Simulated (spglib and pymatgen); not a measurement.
# Ca3Ga5 in Cmcm

Space group Cmcm (No. 63); a = 4.4419 Å, b = 10.6908 Å, c = 14.9631 Å, α = 90.00°, β = 90.00°, γ = 90.00°

```csv
atom,site,symmetry,x,y,z
Ca,4c,m2m,0.0000,0.1288,0.7500
Ca,8f,m..,0.0000,0.5905,0.1096
Ga,4c,m2m,0.0000,0.1651,0.2500
Ga,8f,m..,0.0000,0.2927,0.0998
Ga,8f,m..,0.0000,0.1162,0.5335
```

Question: Generate every atomic position in the conventional cell.

Answer: 32 atoms, in fractional coordinates:

```json
[
 {"atom": "Ca", "x": "0.0000", "y": "0.1288", "z": "0.7500"},
 {"atom": "Ca", "x": "0.0000", "y": "0.8712", "z": "0.2500"},
 {"atom": "Ca", "x": "0.5000", "y": "0.3712", "z": "0.2500"},
 {"atom": "Ca", "x": "0.5000", "y": "0.6288", "z": "0.7500"},
 {"atom": "Ca", "x": "0.0000", "y": "0.4095", "z": "0.6096"},
 {"atom": "Ca", "x": "0.0000", "y": "0.4095", "z": "0.8904"},
 {"atom": "Ca", "x": "0.0000", "y": "0.5905", "z": "0.1096"},
 {"atom": "Ca", "x": "0.0000", "y": "0.5905", "z": "0.3904"},
 {"atom": "Ca", "x": "0.5000", "y": "0.0905", "z": "0.1096"},
 {"atom": "Ca", "x": "0.5000", "y": "0.0905", "z": "0.3904"},
 {"atom": "Ca", "x": "0.5000", "y": "0.9095", "z": "0.6096"},
 {"atom": "Ca", "x": "0.5000", "y": "0.9095", "z": "0.8904"},
 {"atom": "Ga", "x": "0.0000", "y": "0.1651", "z": "0.2500"},
 {"atom": "Ga", "x": "0.0000", "y": "0.8349", "z": "0.7500"},
 {"atom": "Ga", "x": "0.5000", "y": "0.3349", "z": "0.7500"},
 {"atom": "Ga", "x": "0.5000", "y": "0.6651", "z": "0.2500"},
 {"atom": "Ga", "x": "0.0000", "y": "0.2927", "z": "0.0998"},
 {"atom": "Ga", "x": "0.0000", "y": "0.2927", "z": "0.4002"},
 {"atom": "Ga", "x": "0.0000", "y": "0.7073", "z": "0.5998"},
 {"atom": "Ga", "x": "0.0000", "y": "0.7073", "z": "0.9002"},
 {"atom": "Ga", "x": "0.5000", "y": "0.2073", "z": "0.5998"},
 {"atom": "Ga", "x": "0.5000", "y": "0.2073", "z": "0.9002"},
 {"atom": "Ga", "x": "0.5000", "y": "0.7927", "z": "0.0998"},
 {"atom": "Ga", "x": "0.5000", "y": "0.7927", "z": "0.4002"},
 {"atom": "Ga", "x": "0.0000", "y": "0.1162", "z": "0.5335"},
 {"atom": "Ga", "x": "0.0000", "y": "0.1162", "z": "0.9665"},
 {"atom": "Ga", "x": "0.0000", "y": "0.8838", "z": "0.0335"},
 {"atom": "Ga", "x": "0.0000", "y": "0.8838", "z": "0.4665"},
 {"atom": "Ga", "x": "0.5000", "y": "0.3838", "z": "0.0335"},
 {"atom": "Ga", "x": "0.5000", "y": "0.3838", "z": "0.4665"},
 {"atom": "Ga", "x": "0.5000", "y": "0.6162", "z": "0.5335"},
 {"atom": "Ga", "x": "0.5000", "y": "0.6162", "z": "0.9665"}
]
```

The structure is the DFT-relaxed one (GGA, GGA+U or r2SCAN) of Materials Project entry mp-30473. (spglib and pymatgen; tolerance 0.01 Å.)
